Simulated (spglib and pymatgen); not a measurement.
Space group P-6m2 (No. 187); a = b = 4.369 Å, c = 4.794 Å, α = β = 90.00°, γ = 120.00°

```tsv
atom	site	symmetry	x	y	z
Ba	1a	-6m2	0.0000	0.0000	0.0000
As	1f	-6m2	0.6667	0.3333	0.5000
Pd	1d	-6m2	0.3333	0.6667	0.5000
```

Question: Compute the powder pattern for Co Kα radiation (λ = 1.79026 Å).

Answer: Simulated powder pattern, Co Kα, λ = 1.79026 Å (kinematic, ideal powder, no thermal factors, no anomalous dispersion; the 30 strongest lines at most, above 1 %, up to 2θ = 90°):

| 2θ (°) | I/Imax (%) | hkl |
|---|---|---|
| 21.52 | 3.6 | (0001) |
| 27.37 | 4.0 | (1 0 -1 0) |
| 35.08 | 100 | (1 0 -1 1) |
| 43.86 | 18 | (0002) |
| 48.38 | 40 | (1 1 -2 0) |
| 52.48 | 1.4 | (1 0 -1 2) |
| 53.53 | 1.8 | (1 1 -2 1) |
| 61.15 | 20 | (2 0 -2 1) |
| 67.34 | 30 | (1 1 -2 2) |
| 74.91 | 11 | (1 0 -1 3) |
| 81.56 | 18 | (2 1 -3 1) |

Structure: Materials Project mp-9744, relaxed with DFT. Analysis: spglib and pymatgen, 0.01 Å.
